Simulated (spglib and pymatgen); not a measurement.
Film: Tl2Au, I4/mcm (No. 140), a = b = 7.3499 Å, c = 5.6907 Å, α = β = γ = 90.00°.

Substrate: GaAs, F-43m (No. 216), a = b = c = 5.7502 Å, α = β = γ = 90.00°; face (110).

Question: Find a small coincidence cell for low-index faces of Tl2Au on GaAs (110), and its misfit.

Answer: One answer among several that fit: lattice matching after Zur and McGill, cells up to 250 Å², about 3 % in length and 1 % in angle, strain as put on the film; geometry alone, chemistry at the interface ignored.

```tsv
film face	film meshes	substrate meshes	area (Å²)	side 1 (Å)	side 2 (Å)	angle (°)	strain 1 (%)	strain 2 (%)
(001)	none	–	–	–	–	–	–	–
(100)	5	9	210.4	5.75	36.59	90.0	+1.0	-0.4
(110)	4	5	116.9	5.75	20.33	90.0	+1.0	-2.2
(101)	6	9	210.4	12.20	17.72	76.7	+2.9	-0.3
```

GaAs: The structure is the DFT-relaxed one (GGA, GGA+U or r2SCAN) of Materials Project entry mp-2534.

Structure: Materials Project mp-30571, relaxed with DFT. Worked out with spglib and pymatgen to 0.01 Å.
